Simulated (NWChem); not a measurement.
Isomers of C2H6O2Si, each optimised at B3LYP/6-31G* with NWChem, gas phase unless a solvent is named. Flexible species stand in one conformer each, which need not be the lowest. Pople sets run with spherical d functions.

A: OC[SiH2]C=O
B: O=CCO[SiH3]
C: [C@H]1([SiH2]OC1)O

```json
[
 {"quantity": "dipole (D), B3LYP/6-31G*", "A": "1.57", "B": "3.31", "C": "2.56"},
 {"quantity": "orbital gap (eV), B3LYP/6-31G*", "A": "4.96", "B": "6.38", "C": "6.52"},
 {"quantity": "highest harmonic frequency (cm⁻¹), B3LYP/6-31G*", "A": "3743", "B": "2992", "C": "3747"},
 {"quantity": "SMD solvation free energy in toluene, B3LYP/6-31G* (kcal/mol)", "A": "-3.8", "B": "-4.5", "C": "-4.1"}
]
```
